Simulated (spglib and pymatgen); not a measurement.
**Nb2AsC structure problem**

```cif
data_C2As2Nb4
_chemical_formula_sum 'Nb4 As2 C2'
_space_group_name_H-M_alt 'P 1'
_space_group_IT_number 1
_cell_length_a 3.35724
_cell_length_b 3.35724
_cell_length_c 11.93196
_cell_angle_alpha 90.000
_cell_angle_beta 90.000
_cell_angle_gamma 120.000
loop_
_space_group_symop_operation_xyz
  'x, y, z'
loop_
_atom_site_label
_atom_site_type_symbol
_atom_site_fract_x
_atom_site_fract_y
_atom_site_fract_z
_atom_site_occupancy
Nb1 Nb 0.33333 0.66667 0.40533 1
Nb2 Nb 0.66667 0.33333 0.59467 1
Nb3 Nb 0.66667 0.33333 0.90533 1
Nb4 Nb 0.33333 0.66667 0.09467 1
As1 As 0.66667 0.33333 0.25000 1
As2 As 0.33333 0.66667 0.75000 1
C1 C 0.00000 0.00000 0.50000 1
C2 C 0.00000 0.00000 0.00000 1
```

Find the space group, the conventional cell and the occupied Wyckoff positions.

Hexagonal, point group 6/mmm, Pearson symbol hP8; the primitive cell holds 8 atoms. Sites, in one of the equivalent choices of origin:

Space group P6₃/mmc (No. 194); a = 3.3572 Å, b = 3.3572 Å, c = 11.9320 Å, α = 90.00°, β = 90.00°, γ = 120.00°

| atom | site | symmetry | x | y | z |
|---|---|---|---|---|---|
| Nb | 4f | 3m. | 0.3333 | 0.6667 | 0.0947 |
| As | 2d | -6m2 | 0.6667 | 0.3333 | 0.2500 |
| C | 2a | -3m. | 0.0000 | 0.0000 | 0.0000 |

Structure: Materials Project mp-9989, relaxed with DFT. By spglib and pymatgen, symprec 0.01 Å.
